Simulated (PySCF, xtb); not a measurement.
Si(Cl)2(Br)(Me) (CH₃BrCl₂Si), SMILES C[Si](Cl)(Cl)Br.

GFN2-xTB in xtb 6.7.1 at its own geometry gives an orbital gap of 6.52 eV and a dipole moment of 5.21 D.

Geometry optimised at TPSSh-D3(BJ)/def2-SVP.

Q: What does PBE/def2-TZVP (PySCF) give? (An estimate is asked for; the answer gives what the named calculation found.)

A: gap 6.05 eV (levels -7.41 and -1.36 eV), dipole 1.92 D.
